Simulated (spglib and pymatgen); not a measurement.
Simulated powder pattern, Cu Kα1, λ = 1.54056 Å (kinematic, ideal powder, no thermal factors, no anomalous dispersion; the 14 strongest lines at most, above 1 %, up to 2θ = 90°):

```csv
2θ (°),I/Imax (%)
17.74,3.4
20.51,3.7
29.16,100
34.34,1.2
41.71,28
46.91,1.5
51.70,41
60.46,18
68.51,19
76.14,6.0
83.52,22
```

### Question
Pick the candidate that matches the pattern.
A. Ba2LaNbO6, C2/m (No. 12), a = 10.6243 Å, b = 6.1512 Å, c = 6.2210 Å, α = γ = 90.00°, β = 124.97°
B. Ba2LaIrO6, Fm-3m (No. 225), a = b = c = 8.6546 Å, α = β = γ = 90.00°
C. Ba2LaReO6, Fm-3m (No. 225), a = b = c = 8.6897 Å, α = β = γ = 90.00°
D. Ba2LaBiO6, C2/m (No. 12), a = 10.8527 Å, b = 6.2894 Å, c = 6.3225 Å, α = γ = 90.00°, β = 125.06°

### Answer
B, Ba2LaIrO6, Fm-3m (No. 225), a = b = c = 8.6546 Å, α = β = γ = 90.00°

Other candidates: Ba2LaBiO6, DFT-relaxed, Materials Project mp-1078409; Ba2LaReO6, DFT-relaxed, Materials Project mp-20958; Ba2LaNbO6, DFT-relaxed, Materials Project mp-553281.

Structure: Materials Project mp-1080123, relaxed with DFT. Analysis: spglib and pymatgen, 0.01 Å.
